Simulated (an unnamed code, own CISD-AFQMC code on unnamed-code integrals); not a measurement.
HBF, SMILES `[BH-]F` (lower singlet) (charge -1, multiplicity 1). This singlet lies 0.69 eV below the relaxed triplet at the level composite: frozen-core CCSD(T) with HF/aug-cc-pVQZ and the correlation energy extrapolated as X^-3 from aug-cc-pVTZ and aug-cc-pVQZ, plus CCSDT(Q) minus CCSD(T) in aug-cc-pVDZ // PBE0-D3(BJ)/def2-TZVPD (unnamed code).

Cartesian coordinates (Å):
```xyz
3

B     -0.0791     0.5417     0.0000
F      1.0839    -0.2055     0.0000
H     -1.0048    -0.3362     0.0000
```
Charge -1, spin multiplicity 1.

Frozen-core correlation energies in aug-cc-pVDZ at a geometry from PBE0-D3(BJ)/def2-TZVPD, on an HF energy of -124.66014 Ha (<S^2> = 0.00, restricted and unstable towards unrestricted orbitals). Wave-function levels are from the unnamed code, the walk from an own CISD-AFQMC code on the unnamed code integrals (time step 0.005/Ha, trial state from CCSD amplitudes, largest double 0.09).

```
level     correlation energy (mHa)
--------  ------------------------
MP2                         -302.4
CCSD                        -321.4
CCSD(T)                     -330.4
CCSDT(Q)                    -331.8
```

Question: What correlation energy does phaseless AFQMC give, and where does it lie among these levels?

Answer: -331.5 ± 0.4 mHa (one standard error). AFQMC minus each level: MP2 -29.0 mHa, CCSD -10.1 mHa, CCSD(T) -1.1 mHa, CCSDT(Q) +0.3 mHa.
